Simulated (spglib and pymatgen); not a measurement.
Total pair distribution g(r) of the ideal crystal, all pairs weighted alike, broadened by a Gaussian of σ = 0.08 Å:

(r (Å), g(r)): (1.1, 0.00); (1.2, 0.02); (1.3, 0.28); (1.4, 0.68); (1.5, 0.35); (1.6, 0.04); (1.7, 0.00); (1.8, 0.00); (1.9, 0.07); (2.0, 0.44); (2.1, 0.62); (2.2, 0.63); (2.3, 1.70); (2.4, 1.48); (2.5, 0.31); (2.6, 0.03); (2.7, 0.31); (2.8, 1.64); (2.9, 2.69); (3.0, 1.92); (3.1, 1.42); (3.2, 1.03); (3.3, 0.29); (3.4, 0.39); (3.5, 1.08); (3.6, 1.38); (3.7, 1.09); (3.8, 0.54); (3.9, 0.52); (4.0, 1.83); (4.1, 2.93); (4.2, 2.36); (4.3, 1.66); (4.4, 1.26); (4.5, 0.82); (4.6, 1.01); (4.7, 1.25); (4.8, 1.00); (4.9, 0.53); (5.0, 0.22); (5.1, 0.17); (5.2, 0.33); (5.3, 0.34); (5.4, 0.28); (5.5, 0.49); (5.6, 0.68); (5.7, 0.78); (5.8, 1.08); (5.9, 1.21); (6.0, 0.92)

**Question.** Pick the candidate that matches the pair distribution.
(A) La5C2I9, P-1 (No. 2), a = 8.1483 Å, b = 10.2489 Å, c = 14.5666 Å, α = 79.46°, β = 80.61°, γ = 85.26°
(B) La7C3I10, P-1 (No. 2), a = 9.8672 Å, b = 11.9207 Å, c = 14.1913 Å, α = 79.48°, β = 71.31°, γ = 65.88°
(C) Sc6C2I11, P-1 (No. 2), a = 9.2361 Å, b = 10.2989 Å, c = 14.4620 Å, α = 90.03°, β = 104.59°, γ = 110.55°
(D) LaCI, C2/m (No. 12), a = 7.6404 Å, b = 4.2028 Å, c = 10.8570 Å, α = γ = 90.00°, β = 93.58°

**Answer.** C, Sc6C2I11, P-1 (No. 2), a = 9.2361 Å, b = 10.2989 Å, c = 14.4620 Å, α = 90.03°, β = 104.59°, γ = 110.55°

Other candidates: La5C2I9, DFT-relaxed, Materials Project mp-567320; La7C3I10, DFT-relaxed, Materials Project mp-567729; LaCI, DFT-relaxed, Materials Project mp-1206182.

Structure: Materials Project mp-541102, relaxed with DFT. (spglib and pymatgen; tolerance 0.01 Å.)
